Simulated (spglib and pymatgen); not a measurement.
Ho₅(SiSb)₂ in Cmce

Space group Cmce (No. 64); a = 14.989 Å, b = 7.803 Å, c = 7.823 Å, α = 90.00°, β = 90.00°, γ = 90.00°

| atom | site | symmetry | x | y | z |
|---|---|---|---|---|---|
| Ho | 16g | 1 | 0.3745 | 0.3346 | 0.3346 |
| Ho | 4a | 2/m.. | 0.0000 | 0.0000 | 0.0000 |
| Si | 8f | m.. | 0.0000 | 0.1329 | 0.3685 |
| Sb | 8d | 2.. | 0.2052 | 0.0000 | 0.0000 |

Task: Generate every atomic position in the conventional cell.

Result: 36 atoms, in fractional coordinates:

| atom | x | y | z |
|---|---|---|---|
| Ho | 0.1255 | 0.1654 | 0.6654 |
| Ho | 0.1255 | 0.3346 | 0.1654 |
| Ho | 0.1255 | 0.6654 | 0.8346 |
| Ho | 0.1255 | 0.8346 | 0.3346 |
| Ho | 0.3745 | 0.1654 | 0.8346 |
| Ho | 0.3745 | 0.3346 | 0.3346 |
| Ho | 0.3745 | 0.6654 | 0.6654 |
| Ho | 0.3745 | 0.8346 | 0.1654 |
| Ho | 0.6255 | 0.1654 | 0.8346 |
| Ho | 0.6255 | 0.3346 | 0.3346 |
| Ho | 0.6255 | 0.6654 | 0.6654 |
| Ho | 0.6255 | 0.8346 | 0.1654 |
| Ho | 0.8745 | 0.1654 | 0.6654 |
| Ho | 0.8745 | 0.3346 | 0.1654 |
| Ho | 0.8745 | 0.6654 | 0.8346 |
| Ho | 0.8745 | 0.8346 | 0.3346 |
| Ho | 0.0000 | 0.0000 | 0.0000 |
| Ho | 0.0000 | 0.5000 | 0.5000 |
| Ho | 0.5000 | 0.0000 | 0.5000 |
| Ho | 0.5000 | 0.5000 | 0.0000 |
| Si | 0.0000 | 0.1329 | 0.3685 |
| Si | 0.0000 | 0.3671 | 0.8685 |
| Si | 0.0000 | 0.6329 | 0.1315 |
| Si | 0.0000 | 0.8671 | 0.6315 |
| Si | 0.5000 | 0.1329 | 0.1315 |
| Si | 0.5000 | 0.3671 | 0.6315 |
| Si | 0.5000 | 0.6329 | 0.3685 |
| Si | 0.5000 | 0.8671 | 0.8685 |
| Sb | 0.2052 | 0.0000 | 0.0000 |
| Sb | 0.2052 | 0.5000 | 0.5000 |
| Sb | 0.2948 | 0.0000 | 0.5000 |
| Sb | 0.2948 | 0.5000 | 0.0000 |
| Sb | 0.7052 | 0.0000 | 0.5000 |
| Sb | 0.7052 | 0.5000 | 0.0000 |
| Sb | 0.7948 | 0.0000 | 0.0000 |
| Sb | 0.7948 | 0.5000 | 0.5000 |

Structure: Materials Project mp-1212206, relaxed with DFT. (spglib and pymatgen; tolerance 0.01 Å.)
